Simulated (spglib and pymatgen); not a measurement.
```yaml
crystal:
  lattice:
    - [7.42382, 0.00000, 0.00000]
    - [-3.71191, 6.42922, 0.00000]
    - [0.00000, 0.00000, 3.89945]
  atoms:
    - { symbol: Er, position: [0.00000, 0.59444, 0.50000] }
    - { symbol: Er, position: [0.59444, 0.00000, 0.50000] }
    - { symbol: Er, position: [0.40556, 0.40556, 0.50000] }
    - { symbol: In, position: [0.25761, 0.00000, 0.00000] }
    - { symbol: In, position: [0.74239, 0.74239, 0.00000] }
    - { symbol: In, position: [0.00000, 0.25761, 0.00000] }
    - { symbol: Rh, position: [0.66667, 0.33333, 0.00000] }
    - { symbol: Rh, position: [0.33333, 0.66667, 0.00000] }
    - { symbol: Rh, position: [0.00000, 0.00000, 0.50000] }
```

Convert this structure to an XYZ file.


```xyz
9
Lattice="7.4238 0.0000 0.0000 -3.7119 6.4292 0.0000 0.0000 0.0000 3.8994" Properties=species:S:1:pos:R:3 pbc="T T T"
Er    -2.2065     3.8218     1.9497
Er     4.4130     0.0000     1.9497
Er     1.5054     2.6074     1.9497
In     1.9125     0.0000     0.0000
In     2.7557     4.7730     0.0000
In    -0.9562     1.6562     0.0000
Rh     3.7119     2.1431     0.0000
Rh     0.0000     4.2861     0.0000
Rh     0.0000     0.0000     1.9497
```

Coordinates from mp-3141 of the Materials Project (computed, not measured). Analysis: spglib and pymatgen, 0.01 Å.
